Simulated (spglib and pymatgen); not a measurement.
Space group Ia-3 (No. 206); a = b = c = 8.128 Å, α = β = γ = 90.00°

```
atom  site  symmetry       x       y       z
----  ----  --------  ------  ------  ------
Be     48e         1  0.1044  0.3647  0.1309
N      24d       2..  0.0000  0.2500  0.2712
N       8a      .-3.  0.0000  0.0000  0.0000
```

Problem. Compute the powder pattern for Cu Kα radiation (λ = 1.54184 Å).

Solution. Simulated powder pattern, Cu Kα, λ = 1.54184 Å (kinematic, ideal powder, no thermal factors, no anomalous dispersion; the 30 strongest lines at most, above 1 %, up to 2θ = 90°):

```
2θ (°)  I/Imax (%)          hkl
------  ----------  -----------
26.87           18        (211)
38.37          100        (222)
41.58          4.1  (312)+(321)
44.59          3.9        (400)
52.83          9.4        (332)
57.85          3.7  (431)+(413)
64.90           56        (440)
71.57          2.0  (523)+(532)
75.86          2.0  (541)+(514)
77.98           16        (622)
80.08          4.4  (631)+(613)
88.38          5.0  (712)+(721)
```

Coordinates from mp-18337 of the Materials Project (computed, not measured). Analysis: spglib and pymatgen, 0.01 Å.
